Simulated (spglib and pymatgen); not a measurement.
Film: DyI3, P6₃/mmc (No. 194), a = b = 11.0220 Å, c = 3.9932 Å, α = β = 90.00°, γ = 120.00°.

Substrate: GaAs, F-43m (No. 216), a = b = c = 5.7502 Å, α = β = γ = 90.00°; face (111).

**Question.** Find a small coincidence cell for low-index faces of DyI3 on GaAs (111), and its misfit.

**Answer.** One answer among several that fit: lattice matching after Zur and McGill, cells up to 250 Å², about 3 % in length and 1 % in angle, strain as put on the film; geometry alone, chemistry at the interface ignored.

```json
[
 {"film face": "(001)", "film meshes": "1", "substrate meshes": "7", "area (Å²)": "100.2", "side 1 (Å)": "10.76", "side 2 (Å)": "10.76", "angle (°)": "60.0", "strain 1 (%)": "-2.4", "strain 2 (%)": "-2.4"},
 {"film face": "(100)", "film meshes": "5", "substrate meshes": "16", "area (Å²)": "229.1", "side 1 (Å)": "4.07", "side 2 (Å)": "56.34", "angle (°)": "90.0", "strain 1 (%)": "+1.8", "strain 2 (%)": "+2.2"},
 {"film face": "(110)", "film meshes": "3", "substrate meshes": "16", "area (Å²)": "229.1", "side 1 (Å)": "4.07", "side 2 (Å)": "56.34", "angle (°)": "90.0", "strain 1 (%)": "+1.8", "strain 2 (%)": "-1.6"},
 {"film face": "(101)", "film meshes": "none", "substrate meshes": "–", "area (Å²)": "–", "side 1 (Å)": "–", "side 2 (Å)": "–", "angle (°)": "–", "strain 1 (%)": "–", "strain 2 (%)": "–"}
]
```

GaAs: The structure is the DFT-relaxed one (GGA, GGA+U or r2SCAN) of Materials Project entry mp-2534.

Coordinates from mp-865005 of the Materials Project (computed, not measured). By spglib and pymatgen, symprec 0.01 Å.
